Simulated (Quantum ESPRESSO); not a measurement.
```
CELL_PARAMETERS angstrom
      3.85586     2.22618     2.62205
     -3.85586     2.22618     2.62205
      0.00000    -4.45236     2.62205
ATOMIC_POSITIONS crystal
  Cs 0.50000 0.50000 0.50000
  As 0.00000 0.00000 0.00000
  F  0.18959 0.27548 0.92234
  F  0.81041 0.72452 0.07766
  F  0.92234 0.18959 0.27548
  F  0.07766 0.81041 0.72452
  F  0.27548 0.92234 0.18959
  F  0.72452 0.07766 0.81041
```
The geometry is a computed Materials Project entry, not a measured one. It is CsAsF6 in R-3; whether this form has been observed was not checked. Stability against distortions was not tested. Forces on the atoms reach 0.43 eV/Å at this level.

A lattice sum over point charges, one formal value an element (Cs +1, As +5, F -1), with no Sternheimer factor, costs far less than a self-consistent run. Taken along the main axis of each site's self-consistent tensor, it gives:

```csv
site,"V along that axis, point charges (a.u.)"
Cs (atom 1),0.012
As (atom 2),0.002
"F (atoms 3, 4, 5, 6, 7, 8)",0.253
```

Problem. How do the values of PBE PAW (JTH datasets; density from pw.x of a modified build of Quantum ESPRESSO, gradients reconstructed from it by a script) compare?

Solution. 
```tsv
site	Vzz, PAW (a.u.)	PAW over point charges
Cs	0.144	12
As	-0.033	–
F	2.042	8.1
```
  Cores are frozen. Against all-electron runs on small test molecules, this scheme's |Vzz| missed by −8 % on As, −6 to +4 % (−29 % in KF) on F. Cs had no test against all-electron runs. Spin–orbit coupling is left out, a limit on Cs.
